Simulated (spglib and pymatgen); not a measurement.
**Ag₃Au structure problem**

```yaml
crystal:
  lattice:
    - [5.83403, 0.00000, 0.00000]
    - [-2.91701, 5.05242, 0.00000]
    - [0.00000, 0.00000, 4.73081]
  atoms:
    - { symbol: Ag, position: [0.33281, 0.16641, 0.75000] }
    - { symbol: Ag, position: [0.66719, 0.83359, 0.25000] }
    - { symbol: Ag, position: [0.16641, 0.33281, 0.25000] }
    - { symbol: Ag, position: [0.83359, 0.66719, 0.75000] }
    - { symbol: Ag, position: [0.83359, 0.16641, 0.75000] }
    - { symbol: Ag, position: [0.16641, 0.83359, 0.25000] }
    - { symbol: Au, position: [0.66667, 0.33333, 0.25000] }
    - { symbol: Au, position: [0.33333, 0.66667, 0.75000] }
```

Reduce this cell to its standard setting and name the space group.

Hexagonal, point group 6/mmm, Pearson symbol hP8; the primitive cell holds 8 atoms. Sites, in one of the equivalent choices of origin:

Space group P6₃/mmc (No. 194); a = b = 5.8340 Å, c = 4.7308 Å, α = β = 90.00°, γ = 120.00°

```
atom  site  symmetry       x       y       z
----  ----  --------  ------  ------  ------
Ag      6h       mm2  0.1664  0.3328  0.2500
Au      2d      -6m2  0.6667  0.3333  0.2500
```

Structure: Materials Project mp-1183205, relaxed with DFT. Analysis: spglib and pymatgen, 0.01 Å.
